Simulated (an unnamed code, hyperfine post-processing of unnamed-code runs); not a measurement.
# 7Li NMR of paramagnetic LiNiP3O9, part 2 of 2

Wanted: contact shifts and dipolar anisotropies of 7Li, 31P and 17O in paramagnetic LiNiP3O9 at 320 K.

DFT, r2SCAN, plane-wave PAW, default files, collinear spin, scalar-relativistic.

So far. Step 2 (Saturated spin state): Spin density in the ac plane at fractional y = 0.880, with atoms of P and O within 0.2 Å of it.

## 3. One ion reversed at a time

Above the ordering point the moments are not free: their couplings set the Weiss constant, which scales every shift. Reversing one ion measures these couplings, and shows at once how much of each shift that ion sends.

Input file input.yaml:

```yaml
crystal:
  lattice:
    - [10.05556884, 5.80558538, 4.63578204]
    - [-5.02778442, 2.90279269, 2.31789102]
    - [0.0, -5.80558538, 2.31789102]
  atoms:
    - { symbol: Ni, position: [0.4964507531, 0.9929014339, 0.9929013939], spin: -1.7 }
    - { symbol: Ni, position: [0.9964507531, 0.9929014339, 0.9929013939], spin: 1.7 }
    - { symbol: P, position: [0.4556682227, 0.4889844294, 0.0429160805] }
    - { symbol: P, position: [0.9556682227, 0.4889844294, 0.0429160805] }
    - { symbol: P, position: [0.0214579875, 0.9113364466, 0.4889843341] }
    - { symbol: P, position: [0.5214579875, 0.9113364466, 0.4889843341] }
    - { symbol: P, position: [0.2444921797, 0.0429159748, 0.9113364268] }
    - { symbol: P, position: [0.7444921797, 0.0429159748, 0.9113364268] }
    - { symbol: O, position: [0.482636564, 0.6460405997, 0.911063475] }
    - { symbol: O, position: [0.982636564, 0.6460405997, 0.911063475] }
    - { symbol: O, position: [0.186043965, 0.1202718425, 0.0802762729] }
    - { symbol: O, position: [0.686043965, 0.1202718425, 0.0802762729] }
    - { symbol: O, position: [0.4398044842, 0.6373171553, 0.2822837773] }
    - { symbol: O, position: [0.9398044842, 0.6373171553, 0.2822837773] }
    - { symbol: O, position: [0.0601358828, 0.0802760157, 0.3720877169] }
    - { symbol: O, position: [0.5601358828, 0.0802760157, 0.3720877169] }
    - { symbol: O, position: [0.4555318102, 0.9652733129, 0.6460406094] }
    - { symbol: O, position: [0.9555318102, 0.9652733129, 0.6460406094] }
    - { symbol: O, position: [0.3230202802, 0.9110633367, 0.9652728926] }
    - { symbol: O, position: [0.8230202802, 0.9110633367, 0.9652728926] }
    - { symbol: O, position: [0.0401380987, 0.3720879681, 0.1202720928] }
    - { symbol: O, position: [0.5401380987, 0.3720879681, 0.1202720928] }
    - { symbol: O, position: [0.141141838, 0.8796090395, 0.6373170683] }
    - { symbol: O, position: [0.641141838, 0.8796090395, 0.6373170683] }
    - { symbol: O, position: [0.3186585542, 0.2822837808, 0.8796090805] }
    - { symbol: O, position: [0.8186585542, 0.2822837808, 0.8796090805] }
    - { symbol: Li, position: [0.1778143798, 0.355628664, 0.3556287791] }
    - { symbol: Li, position: [0.6778143798, 0.355628664, 0.3556287791] }
magnetization:
  spin_polarized: true
kpoints:
  mp_grid: { grid: [2, 4, 4] }
scf:
  lower_state_search: "off"
  occupations: { method: fermi_dirac, width: 0.02 }
hamiltonian:
  xc: r2scan
output:
  efg:
    contact_densities: true
    quadrupole_moments_barn: { Ni: 0.162, O: -0.02558, Li: -0.0401 }
  forces: false
```

Launch:

```bash
$ dft run input.yaml --threads 4 --pin off --max-ram 16384MiB --backend cpu --events-out ev --progress --plain --runs-dir out
```

Numbers of over 12 decimals in the logs are rounded to 6 here.

Log:

```text
[a pick of lines, long numbers rounded; other set-up, energy and force rows are left out]
[...]
atom   1  Ni V_zz =    +0.298637   η = 0.0287   by run symmetry: allowed   C_q = +1.1698 MHz
[...]
atom   2  Ni V_zz =    +0.298637   η = 0.0287   by run symmetry: allowed   C_q = +1.1698 MHz
[...]
atom   3  P  V_zz =    -7.697571   η = 0.4740   by run symmetry: allowed
[...]
atom   4  P  V_zz =    -7.697571   η = 0.4740   by run symmetry: allowed
[...]
atom   5  P  V_zz =    -7.697367   η = 0.4740   by run symmetry: allowed
[...]
atom   6  P  V_zz =    -7.697367   η = 0.4740   by run symmetry: allowed
[...]
atom   7  P  V_zz =    -7.698948   η = 0.4746   by run symmetry: allowed
[...]
atom   8  P  V_zz =    -7.698948   η = 0.4746   by run symmetry: allowed
[...]
atom   9  O  V_zz =    +8.984432   η = 0.3122   by run symmetry: allowed   C_q = -5.5571 MHz
[...]
atom  12  O  V_zz =    +9.135626   η = 0.4820   by run symmetry: allowed   C_q = -5.6506 MHz
[...]
atom  13  O  V_zz =   +13.206782   η = 0.5162   by run symmetry: allowed   C_q = -8.1687 MHz
[...]
atom  14  O  V_zz =   +13.206782   η = 0.5162   by run symmetry: allowed   C_q = -8.1687 MHz
[...]
atom  15  O  V_zz =    +9.130901   η = 0.4826   by run symmetry: allowed   C_q = -5.6477 MHz
[...]
atom  16  O  V_zz =    +9.130901   η = 0.4826   by run symmetry: allowed   C_q = -5.6477 MHz
[...]
atom  23  O  V_zz =   +13.207039   η = 0.5162   by run symmetry: allowed   C_q = -8.1688 MHz
[...]
atom  24  O  V_zz =   +13.207039   η = 0.5162   by run symmetry: allowed   C_q = -8.1688 MHz
[...]
atom  25  O  V_zz =   +13.206977   η = 0.5163   by run symmetry: allowed   C_q = -8.1688 MHz
[...]
atom  26  O  V_zz =   +13.206977   η = 0.5163   by run symmetry: allowed   C_q = -8.1688 MHz
[...]
atom  27  Li V_zz =    +0.170467   η = 0.0001   by run symmetry: allowed   C_q = -0.1653 MHz
[...]
atom  28  Li V_zz =    +0.170467   η = 0.0001   by run symmetry: allowed   C_q = -0.1653 MHz
[...]
```

The job ended after 89 s (4 threads of Intel Xeon Platinum 8488C (Sapphire Rapids), shared host; peak memory 3.1 GiB).

The parallel state has -26904.9020 eV at zero smearing. Each flip reverses one ion with all its periodic images. It gives an energy and, by half the change of the contact field, the share of that set of ions in each shift at 320 K (ppm; atoms of one site can get unlike shares):

```
atom reversed  energy (eV)  change (meV)         Li                      P                    O(1)                   O(2)                  O(3)
          Ni1  -26904.9017           0.4  -35 / 6.1  -21 to 2700, 6 values  7.9 to 13300, 5 values  12 to 11300, 5 values  1.6 to 372, 6 values
```

In mean-field theory Θ = ΔE (S + 1) / (6 S k_B): Θ = 1 K. Couplings between an ion and its own images are missing, and in this cell images lie no farther than 1.2 times the shortest distance between magnetic ions, so couplings that may matter are lost and this Θ is not relied on. Θ = 0 is used for the shifts.

## 4. Other levels of theory

Spin transfer to the ligands hangs on how far the functional delocalises the open shell, so other levels show how much the fields depend on it.

Contact fields (T) with all moments parallel; times on 4 threads of Intel Xeon Platinum 8488C (Sapphire Rapids), shared host. Each level takes the cutoff that its files ask for.

```
              level  moment (μB)     time        Li      P  O(1)  O(2)   O(3)
             r2SCAN         4.00  2.9 min   -0.0105  0.959  4.77  4.04  0.133
PBEsol +U Ni 6.2 eV         4.00     67 s  -0.00556  0.883  3.78  3.17  0.117
   LDA +U Ni 6.2 eV         4.00     85 s  -0.00605  0.847  3.91  3.27  0.103
```

## 5. Scaling to the paramagnet

The shift is δ = B · g μB (S + 1) / (3 k_B (T − Θ)) with g = 2; at 320 K and Θ = 0 K one tesla gives 2799 ppm. The anisotropy is a sum over point dipoles on the Ni ions, scaled alike; on atoms bound to Ni, spin in their own p shell adds an anisotropy that this leaves out.

```
site  nucleus  δ_iso (ppm)  reduced anisotropy (ppm)  asymmetry
  Li      7Li          -29                       673       0.00
   P      31P         2680                       513       0.09
O(1)      17O        13400                      1310       0.01
O(2)      17O        11300                      1140       0.02
O(3)      17O          373                       196       0.95
```

The reduced anisotropy is δ_zz − δ_iso, with zz the principal value farthest from δ_iso. The Weiss constant adds its own doubt: exchange couplings from semilocal functionals can miss even their sign, and a Θ lower by 100 K would lower every shift by 24 %.

7Li MAS at 9.4 T (155.6 MHz), 62.5 kHz, 320 K; contact and dipolar shift alone, no orbital or quadrupolar part; lines under 1.5 % of the strongest are left out. NMR lines, with heights relative to the strongest:

```
position (ppm)      label  intensity
        -832.9      Li -2        1.9
        -431.1      Li -1         27
         -29.4  Li centre        100
         372.4      Li +1         16
         774.2      Li +2        6.5
```

31P MAS at 9.4 T (162.2 MHz), 62.5 kHz, 320 K; contact and dipolar shift alone, no orbital or quadrupolar part; lines under 1.5 % of the strongest are left out. NMR lines, with heights relative to the strongest:

```
position (ppm)     label  intensity
        2298.1      P -1         15
        2683.5  P centre        100
        3069.0      P +1         10
        3454.4      P +2        3.3
```

## 6. A run that failed

One trial run was spoilt on purpose (mixing far too strong).

input.yaml, as its differences from that of step 3:

```diff
@@ -6,4 +6,4 @@
   atoms:
-    - { symbol: Ni, position: [0.4964507531, 0.9929014339, 0.9929013939], spin: -1.7 }
-    - { symbol: Ni, position: [0.9964507531, 0.9929014339, 0.9929013939], spin: 1.7 }
+    - { symbol: Ni, position: [0.4964507531, 0.9929014339, 0.9929013939], spin: 2.0 }
+    - { symbol: Ni, position: [0.9964507531, 0.9929014339, 0.9929013939], spin: 2.0 }
     - { symbol: P, position: [0.4556682227, 0.4889844294, 0.0429160805] }
@@ -41,2 +41,4 @@
   occupations: { method: fermi_dirac, width: 0.02 }
+  mixing: { algorithm: anderson, beta: 1.0, ndim: 1, preconditioner: none }
+  max_iter: 50
 hamiltonian:
@@ -47,2 +49,2 @@
     quadrupole_moments_barn: { Ni: 0.162, O: -0.02558, Li: -0.0401 }
-  forces: false
+  forces: true
```

Log:

```text
Engine: dft, x86_64-unknown-linux-gnu
Pseudopotentials: kind: paw
Pseudopotential: Ni, paw, valence charge 18, recommended cutoff 500 eV (meta_gga), Ni.paw
Pseudopotential: P, paw, valence charge 5, recommended cutoff 500 eV (meta_gga), P.paw
Pseudopotential: O, paw, valence charge 6, recommended cutoff 500 eV (meta_gga), O.paw
Pseudopotential: Li, paw, valence charge 3, recommended cutoff 500 eV (meta_gga), Li.paw
Functional definition: r2SCAN
  parameter k0 = 0.174
  parameter k1 = 0.065
  parameter a1 = 4.9479
  exchange = r2scan_x(k0 = k0, k1 = k1, a1 = a1)
  correlation = r2scan_c
Crystal: 28 atoms, lattice volume = 405.945 Å³
Basis set: ecut = 500 eV, 10373 PW (Γ), exchange–correlation on 384×192×192 points (64 copies of the dense FFT grid, shifted against one another)
Bands: 120, of which v1, the nominal top of the filled ones, is band 90 counted from 1 (89 counted from 0)
Symmetry: 2 space group operations
Space group: R3 (ITA 146), of the structure as read, at distance tolerance 7.4e-5 Å
[...]
SCF iter   5: F=29057.618587 eV  HF=-81114.997246 eV  |F-HF|=1.10e5  |Δ(HF+E_count)|=    8.59e3  Δρ=1.77e0 (↑1.75e0 ↓1.77e0)  dr2=1.14e5  dr2_τ=5.34e3  dr2_m=2.16e0  M=-0.708 μB ∫|m|=3.333 μB  β_m=1.00  ethr=3.10e-3  ⟨swp⟩=45.9  Hψ=185759  notcnv=38  defer=1165
SCF iter   6: F=-1765.235179 eV  HF=192930.078287 eV  |F-HF|=1.95e5  |Δ(HF+E_count)|=    2.74e5  Δρ=1.83e0 (↑1.83e0 ↓1.75e0)  dr2=1.09e5  dr2_τ=7.99e9  dr2_m=1.80e2  M=8.746 μB ∫|m|=26.476 μB  β_m=1.00  ethr=3.10e-3  ⟨swp⟩=46.0  Hψ=239452  notcnv=562  defer=1161
SCF iter   7: F=26803.961679 eV  HF=209578.215579 eV  |F-HF|=1.83e5  |Δ(HF+E_count)|=    1.66e4  Δρ=1.88e0 (↑1.74e0 ↓1.88e0)  dr2=1.05e5  dr2_τ=1.83e7  dr2_m=2.74e2  M=-13.812 μB ∫|m|=33.951 μB  β_m=1.00  ethr=3.10e-3  ⟨swp⟩=40.4  Hψ=171421  notcnv=84  defer=1121
SCF iter   8: F=8031.953959 eV  HF=1609774581199.985840 eV  |F-HF|=1.61e12  |Δ(HF+E_count)|=   1.61e12  Δρ=2.08e0 (↑1.90e0 ↓2.08e0)  dr2=1.85e4  dr2_τ=1.10e13  dr2_m=1.13e4  M=-29.437 μB ∫|m|=83.703 μB  β_m=1.00  ethr=3.10e-3  ⟨swp⟩=46.0  Hψ=212654  notcnv=904  defer=1183
Mixer restart at iter 8: flushing history
spin-set hold released at iteration 8 (the charge has settled, or the pull on large starting moments outlasts its swing): the magnetisation degrees of freedom join the quasi-Newton model from the next iteration; the mixer history was flushed
```

The job ended after 8.4 min (4 threads; peak memory 3.3 GiB).

It was cut off at its time limit. It gives no fields.

## 7. Results

| Property | Result |
| --- | --- |
| spin of Ni | 1.00 |
| Weiss constant, mean field (rough, not used) | 1 K |
| 7Li contact shift at 320 K, Θ = 0 K | -29 ppm |
| 31P contact shift at 320 K, Θ = 0 K | 2680 ppm |
| 17O contact shift at 320 K, Θ = 0 K | 13400, 11300, 373 ppm |

In words: At 320 K the Ni moments shift 7Li on Li by -29 ppm, 31P on P by 2680 ppm, 17O on O(1) by 13400 ppm, 17O on O(2) by 11300 ppm and 17O on O(3) by 373 ppm, scaled with a pure Curie law. No measured Weiss constant is at hand, and the one from single flips is too rough to scale with, so the shifts are given for a pure Curie law; each 30 K of Θ would move them by about 9 %. Over the levels shown that keep the moment, the field at Li runs from -0.0105 T (r2SCAN) to -0.00556 T (PBEsol +U Ni 6.2 eV). The shift of Li is negative: the spin density at the nucleus is opposite to the Ni moments, the mark of spin polarisation outweighing delocalisation. All this holds only well above the ordering temperature and the strongest exchange, neither of which is computed. The orbital (chemical) shift and the pseudocontact shift from g anisotropy are not included. g = 2 is used; Ni²⁺ has g near 2.2, which would raise the shifts by about a tenth. For anions bound to the magnetic ion the point-dipole anisotropy lacks the spin in their own p orbitals, and their lines are broad and relax fast. The dipole sum is for a spherical crystallite; bulk susceptibility, which broadens real lines, and quadrupolar couplings are left out.

[Logs are printed without paths, hosts, clocks, repeated set-up lines and the standing remarks that a program may print on its own settings, such as how far it seeks lower states.]

[Hosts, paths, dates, database ids (printed as entryN), source tags and the programs' standing remarks are cut or masked in the printed files.]
